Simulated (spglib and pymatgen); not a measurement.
## LiNO₃ structure problem

A powder of LiNO3 is trigonal.

Simulated powder pattern, Cu Kα, λ = 1.54184 Å (kinematic, ideal powder, no thermal factors, no anomalous dispersion; the 18 strongest lines at most, above 1 %, up to 2θ = 90°):

```tsv
2θ (°)	I/Imax (%)
25.14	93
32.81	88
36.33	74
42.95	100
46.70	1.7
54.11	5.2
54.46	14
61.14	14
67.24	2.2
69.33	8.3
69.93	14
70.02	12
77.09	5.5
77.16	5.9
81.53	7.3
85.77	1.4
88.42	2.8
```

Problem. What lattice and cell parameters give these lines?

Solution. Centring R, a = 4.655 Å, b = 4.655 Å, c = 14.836 Å, α = 90.00°, β = 90.00°, γ = 120.00°. Lines: 25.14° (0 1 -1 2), 32.81° (1 0 -1 4), 36.33° (0006), 42.95° (1 1 -2 3), 46.70° (2 0 -2 2), 54.11° (1 1 -2 6), 54.46° (0 1 -1 8), 61.14° (2 1 -3 1), 67.24° (1 0 -1 10), 69.33° (1 2 -3 5), 69.93° (1 1 -2 9), 70.02° (3 0 -3 0), 77.09° (2 1 -3 7), 77.16° (0 0 0 12), 81.53° (3 0 -3 6)+(0 3 -3 6), 85.77° (2 2 -4 3), 88.42° (3 1 -4 2). The structure behind the pattern has space group R-3c, hexagonal axes (No. 167); the lines alone need not fix it.

Structure: Materials Project mp-8180, relaxed with DFT. Analysis: spglib and pymatgen, 0.01 Å.
